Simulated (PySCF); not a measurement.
Gas-phase reaction: 3 C4H10 (isobutane) → 6 CH3 + 2 C3H6 (propylene)

Energies from PySCF, thermal terms from the rigid-rotor harmonic-oscillator model, ideal gas at 1 bar. The comparison is the NASA 1993 polynomial table, which mixes measured and estimated data. † marks an energy on the PBE0/def2-TZVP geometry and frequencies; other levels use their own. 6-31G* has spherical d functions here. Open shells (unrestricted): CH3 (multiplicity 2); the rest are closed-shell singlets. B3LYP is the form with VWN-RPA correlation. The harmonic model lacks anharmonicity and excited electronic states, which grow with temperature; levels with a mode under 35 cm⁻¹ are left out. Internal rotation in C4H10 (isobutane), C3H6 (propylene) is treated as a harmonic vibration of one conformer, which makes the entropy rough.

ΔH° and ΔS° at 298 K: table 1326 kJ, 811 J/K; B3LYP/6-31G* 1285 kJ, 824 J/K; B3LYP/def2-TZVP† 1190 kJ, 818 J/K; BLYP/def2-TZVP† 1139 kJ, 818 J/K.

With the heat capacities included, give log10 K at 500, 800, 1200, 1400, 1800 K for each.


| T (K) | table | B3LYP/6-31G* | B3LYP/def2-TZVP† | BLYP/def2-TZVP† |
|---|---|---|---|---|
| 500 | -95.8 | -90.7 | -81.2 | -75.9 |
| 800 | -43.6 | -39.9 | -34.1 | -30.8 |
| 1200 | -14.8 | -11.8 | -8.2 | -5.9 |
| 1400 | -6.7 | -3.9 | -0.9 | 1.0 |
| 1800 | 4.1 | 6.5 | 8.7 | 10.2 |
Ten kJ in ΔG° is worth 1.04 decades in K at 500 K and 0.29 at 1800 K. Holding ΔH° and ΔS° at their 298 K values would give 3.9 (table), 5.8 (B3LYP/6-31G*), 8.2 (B3LYP/def2-TZVP†) at 1800 K.
